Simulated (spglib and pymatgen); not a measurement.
Simulated powder pattern, Fe Kα, λ = 1.93735 Å (kinematic, ideal powder, no thermal factors, no anomalous dispersion; the 14 strongest lines at most, above 1 %, up to 2θ = 90°):

```tsv
2θ (°)	I/Imax (%)
29.75	51
29.97	59
31.43	44
32.82	33
33.98	100
34.40	67
39.88	71
43.82	100
47.97	37
48.60	45
48.84	90
52.94	32
56.17	56
60.83	42
```

**Question.** Pick the candidate that matches the pattern.
(A) Sr(YbSe2)2, Pnma (No. 62), a = 11.0700 Å, b = 4.6861 Å, c = 15.0928 Å, α = β = γ = 90.00°
(B) Yb2GeSe4, P2₁/m (No. 11), a = 6.7977 Å, b = 7.0528 Å, c = 8.0278 Å, α = γ = 90.00°, β = 107.58°
(C) YbSmSe3, Cmcm (No. 63), a = 4.0740 Å, b = 14.4350 Å, c = 9.2606 Å, α = β = γ = 90.00°
(D) SrSeO3, Pnma (No. 62), a = 12.5197 Å, b = 5.4764 Å, c = 4.4702 Å, α = β = γ = 90.00°

**Answer.** A, Sr(YbSe2)2, Pnma (No. 62), a = 11.0700 Å, b = 4.6861 Å, c = 15.0928 Å, α = β = γ = 90.00°

Other candidates: SrSeO3, DFT-relaxed, Materials Project mp-555098; YbSmSe3, DFT-relaxed, Materials Project mp-11788; Yb2GeSe4, DFT-relaxed, Materials Project mp-1103961.

Structure: Materials Project mp-1192962, relaxed with DFT. Worked out with spglib and pymatgen to 0.01 Å.
